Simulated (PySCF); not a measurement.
Gas-phase reaction: 2 SiH4 + C2H4 ⇌ 2 CH3SiH3

Energies from PySCF, thermal terms from the rigid-rotor harmonic-oscillator model, ideal gas at 1 bar. † marks an energy on the PBE0/def2-TZVP geometry and frequencies; other levels use their own. MP2 and CCSD(T) freeze the core. All species are closed-shell singlets. MP2 isn't extrapolated to the basis-set limit; its ΔH°(298 K) is -166.3 kJ in def2-SVP and -178.7 kJ in def2-TZVPP. CCSD(T) isn't extrapolated to the basis-set limit; its ΔH°(298 K) is -148.0 kJ in def2-SVP and -163.9 kJ in def2-TZVPP. The harmonic model lacks anharmonicity and excited electronic states, which grow with temperature; levels with a mode under 35 cm⁻¹ are left out. Internal rotation in CH3SiH3 is treated as a harmonic vibration of one conformer, which makes the entropy rough.

```
level                ΔE electronic, kJ  ΔH°(298 K), kJ  ΔS°(298 K), J/K  ΔG°(1400 K), kJ
-------------------  -----------------  --------------  ---------------  ---------------
CCSD(T)/def2-SVP†                 -166            -148             -117                6
CCSD(T)/def2-TZVPP†               -182            -164             -117               -9
MP2/def2-TZVPP†                   -197            -179             -117              -24
PBE/def2-SVP                      -188            -170             -118              -15
PBE/def2-TZVP†                    -188            -170             -117              -16
PBE0/def2-QZVP†                   -201            -183             -117              -28
PBE0/def2-SVP†                    -201            -183             -117              -28
LDA/def2-TZVP†                    -225            -207             -117              -52
```
ΔH° is lowest at LDA/def2-TZVP† and highest at CCSD(T)/def2-SVP†. No reference value is set beside these.
